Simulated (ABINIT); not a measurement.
ABINIT run on SrSi2Ag2 (P1, 5 atoms in the cell): self-consistent single point

Level of theory: PBEsol, norm-conserving pseudopotentials (PseudoDojo nc-sr-04 PBEsol standard) (plane waves; ABINIT).

The input file:

```
# Sr(SiAg)2, PseudoDojo nc-sr-04 PBEsol standard
pp_dirpath "./"
pseudos "Sr.upf, Si.upf, Ag.upf"
acell 11.5313244450 11.5313244450 11.5313244450
rprim
        -0.3591796157    0.3591796157    0.8613826138
         0.3591796157   -0.3591796157    0.8613826138
         0.3591796157    0.3591796157   -0.8613826138
natom 5
ntypat 3
znucl 38 14 47
typat 1 2 2 3 3
xcart
         0.0289761495    8.2464149999   -0.0536971622
         0.0400389419    0.0868083358   12.1899213241
         0.0216534176    0.0688701278    7.7558130945
        -0.0315275086    4.0527759072    4.8838989429
         4.0826839655   -0.0294276075    5.0227109743
ecut 82 Ry
occopt 3
tsmear 0.05 eV
nband 36
kptopt 1
ngkpt 4 4 6
nshiftk 1
shiftk 0 0 0
nstep 80
tolvrs 1.0e-11
prtwf 0
prtden 0
enunit 2
```

The program printed (abridged):

```
 Symmetries : space group P1 (#  1); Bravais aP (primitive triclinic)

 -outvars: echo values of preprocessed input variables --------
            acell      1.1531324445E+01  1.1531324445E+01  1.1531324445E+01 Bohr
             ecut      4.10000000E+01 Hartree
           enunit           2
              ixc     -116133
         kptrlatt        4    0    0      0    4    0      0    0    6
          kptrlen      4.03705720E+01
            natom           5
            nband          36
            ngfft          72      72      72
             nkpt          52
            nstep          80
             nsym           1
           ntypat           3
           occopt           3
            rprim     -3.5917961570E-01  3.5917961570E-01  8.6138261380E-01
                       3.5917961570E-01 -3.5917961570E-01  8.6138261380E-01
                       3.5917961570E-01  3.5917961570E-01 -8.6138261380E-01
          spgroup           1
           tolvrs      1.00000000E-11
           tsmear      1.83746627E-03 Hartree
            typat      1  2  2  3  3
             xred      9.9280399991E-01  7.9499999885E-04  9.9900499991E-01
                       6.2409400001E-01  6.1844800002E-01  1.5312999997E-02
                       3.9872500001E-01  3.9302500001E-01  1.0927999998E-02
                       7.3509599995E-01  2.4203900000E-01  4.8544499995E-01
                       2.4928000001E-01  7.4569399996E-01  4.8930899996E-01
            znucl       38.00000   14.00000   47.00000

== DATASET  1 ==================================================================

 Real(R)+Recip(G) space primitive vectors, cartesian coordinates (Bohr,Bohr^-1):
 R(1)= -4.1418167  4.1418167  9.9328824  G(1)=  0.0000000  0.1207200  0.0503379
 R(2)=  4.1418167 -4.1418167  9.9328824  G(2)=  0.1207200  0.0000000  0.0503379
 R(3)=  4.1418167  4.1418167 -9.9328824  G(3)=  0.1207200  0.1207200  0.0000000
 Unit cell volume ucvol=  6.8158030E+02 bohr^3
 Angles (23,13,12)=  1.37900356E+02  1.37900356E+02  6.10556422E+01 degrees

 getcut: wavevector=  0.0000  0.0000  0.0000  ngfft=  72  72  72
         ecut(hartree)=     41.000   => boxcut(ratio)=   2.16655

12 -116133 2 -1 1834                          pspcod,pspxc,lmax,lloc,mmax
     nproj     2     2     2

12 -116133 2 -1 1510                          pspcod,pspxc,lmax,lloc,mmax
     nproj     2     2     2

12 -116133 2 -1 1538                          pspcod,pspxc,lmax,lloc,mmax
     nproj     2     2     2

   4.67518858E+03                                ecore*ucvol(ha*bohr**3)

_setup2: Arith. and geom. avg. npw (full set) are    8547.156    8547.147

--- !BeginCycle
solver: {iscf: 7, nstep: 80, nline: 4, wfoptalg: 0, }
tolerances: {tolvrs: 1.00E-11, }
...

     iter   Etot(hartree)      deltaE(h)  residm     vres2
 ETOT  1  -350.08474845939    -3.501E+02 1.512E-01 3.262E+04
 ETOT  2  -350.58292575304    -4.982E-01 3.825E-02 3.827E+04
 ETOT  3  -352.36873416915    -1.786E+00 1.027E-02 4.337E+03
 ETOT  4  -352.46992682628    -1.012E-01 1.062E-02 1.442E+03
 ETOT  5  -352.51186306103    -4.194E-02 4.037E-03 3.634E+02
 ETOT  6  -352.52444967569    -1.259E-02 3.609E-03 1.907E+01
   [... 4 lines left out ...]
 ETOT 11  -352.52521545537    -4.421E-10 5.182E-04 1.883E-07
 ETOT 12  -352.52521545537     1.023E-12 5.441E-04 1.628E-08
 ETOT 13  -352.52521545537     5.173E-12 6.384E-04 2.466E-10
 ETOT 14  -352.52521545537     1.990E-12 5.431E-04 4.048E-11
 ETOT 15  -352.52521545538    -1.654E-11 5.225E-04 2.308E-13

 At SCF step   15       vres2   =  2.31E-13 < tolvrs=  1.00E-11 =>converged.

 Cartesian components of stress tensor (hartree/bohr^3)
  sigma(1 1)=  9.04105081E-05  sigma(3 2)= -1.96378795E-07
  sigma(2 2)=  8.92049845E-05  sigma(3 1)=  3.02966687E-06
  sigma(3 3)=  8.46472444E-05  sigma(2 1)=  2.73129105E-06

 ----iterations are completed or convergence reached----

 reduced coordinates (array xred) for    5 atoms
       0.992803999913      0.000794999999      0.999004999911
       0.624094000007      0.618448000017      0.015312999997
       0.398725000009      0.393025000007      0.010927999998
       0.735095999952      0.242039000002      0.485444999948
       0.249280000006      0.745693999956      0.489308999957
 cartesian forces (eV/Angstrom) at end:
    1     -0.03751381623782     0.17717928354237     0.12227985605962
    2     -0.13182859733848    -0.24084817735771    -0.02453209771778
    3     -0.09671723858831    -0.26574568237393    -0.18411285393563
    4      0.12454637053068     0.20536099742126     0.14646697679218
    5      0.14151328163393     0.12405357876801    -0.06010188119839
 frms,max,avg= 1.5400826E-01 2.6574568E-01  -1.408E-07  1.465E-07 -6.045E-08 e/A
 length scales= 11.531324445000 11.531324445000 11.531324445000 bohr
              =  6.102114081151  6.102114081151  6.102114081151 angstroms
 Fermi (or HOMO) energy (hartree) =   0.29156   Average Vxc (hartree)=  -0.40100
 Eigenvalues (hartree) for nkpt=  52  k points:
 kpt#   1, nband= 36, wtk=  0.01042, kpt=  0.0000  0.0000  0.0000 (reduced coord)
  -3.10244   -3.10226   -1.76156   -1.76112   -1.76103   -1.76035   -1.75978   -1.75922
  -0.97967   -0.32353   -0.32055   -0.32038   -0.07087    0.02184    0.06817    0.08206
   0.08802    0.08937    0.12167    0.12251    0.12932    0.13844    0.15657    0.16024
   0.16516    0.26136    0.26187    0.31048    0.31616    0.32554    0.40088    0.41618
   0.44414    0.44628    0.47419    0.53897
      occupation numbers for kpt#   1
   2.00000    2.00000    2.00000    2.00000    2.00000    2.00000    2.00000    2.00000
   2.00000    2.00000    2.00000    2.00000    2.00000    2.00000    2.00000    2.00000
   2.00000    2.00000    2.00000    2.00000    2.00000    2.00000    2.00000    2.00000
   2.00000    2.00000    2.00000    0.00007    0.00000    0.00000    0.00000    0.00000
   0.00000    0.00000    0.00000    0.00000
 prteigrs : prtvol=0 or 1, do not print more k-points.

 Fermi (or HOMO) energy (eV) =   7.93373   Average Vxc (eV)= -10.91170
 Eigenvalues (   eV  ) for nkpt=  52  k points:
 kpt#   1, nband= 36, wtk=  0.01042, kpt=  0.0000  0.0000  0.0000 (reduced coord)
 -84.42180  -84.41670  -47.93460  -47.92238  -47.91996  -47.90162  -47.88602  -47.87088
 -26.65812   -8.80367   -8.72249   -8.71798   -1.92834    0.59434    1.85491    2.23306
   2.39511    2.43196    3.31073    3.33360    3.51909    3.76715    4.26044    4.36041
   4.49434    7.11207    7.12590    8.44849    8.60315    8.85853   10.90854   11.32494
  12.08557   12.14380   12.90326   14.66613
 prteigrs : prtvol=0 or 1, do not print more k-points.

--- !EnergyTerms
comment             : Components of total free energy in Hartree
kinetic             :  1.17743403443857E+02
hartree             :  1.15090773870817E+02
xc                  : -5.73978830996372E+01
Ewald energy        : -2.01548104777351E+02
psp_core            :  6.85933640307037E+00
local_psp           : -3.35587228026579E+02
non_local_psp       :  2.31482513300245E+00
internal            : -3.52524877052820E+02
'-kT*entropy'       : -3.38402562293408E-04
total_energy        : -3.52525215455383E+02
total_energy_eV     : -9.59269895808562E+03
band_energy         : -3.34199858621042E+01
...

-Cartesian components of stress tensor (GPa)         [Pressure= -2.5916E+00 GPa]
- sigma(1 1)=  2.65996853E+00  sigma(3 2)= -5.77766265E-03
- sigma(2 2)=  2.62450081E+00  sigma(3 1)=  8.91358618E-02
- sigma(3 3)=  2.49040749E+00  sigma(2 1)=  8.03573435E-02

 Calculation completed.
```

The run converged in 15 iterations.

The starting cell comes from a database of computed structures (which also holds hypothetical and non-ambient phases and stackings), without a prior relaxation at this level. Its atoms were displaced at random from the sites of space group no. 139.

Cost on one core of a shared machine: roughly 10 min.
